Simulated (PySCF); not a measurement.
Gas-phase reaction: 3 AlH(CH₃)₂ + 2 C₆H₆ = 3 AlH + 6 C₃H₅ (allyl)

Method: PySCF energies plus ideal-gas RRHO corrections (1 bar). † marks an energy on the PBE0/def2-TZVP geometry and frequencies; other levels use their own. 6-31G* has spherical d functions here. Open shells (unrestricted): C₃H₅ (allyl) (multiplicity 2); the rest are closed-shell singlets. AlH(CH₃)₂: computed as isolated molecules; such fragments, hydroxides, amides, oligomers or adducts are transient or little studied in the gas. Warning, spin contamination: C₃H₅ (allyl) (HF/6-31G*).

```csv
level,"ΔH°(298 K), kJ"
BLYP/def2-TZVP†,1386
HF/6-31G*,[?]
M06-2X/def2-TZVP†,1615
PBE/def2-SVP,[?]
PBE/def2-TZVP†,1535
ωB97X-V/def2-TZVP†,[?]
```

Question: What belongs in the gaps?

Answer: 
- HF/6-31G*, ΔH°(298 K), kJ: 1018
- PBE/def2-SVP, ΔH°(298 K), kJ: 1573
- ωB97X-V/def2-TZVP†, ΔH°(298 K), kJ: 1613
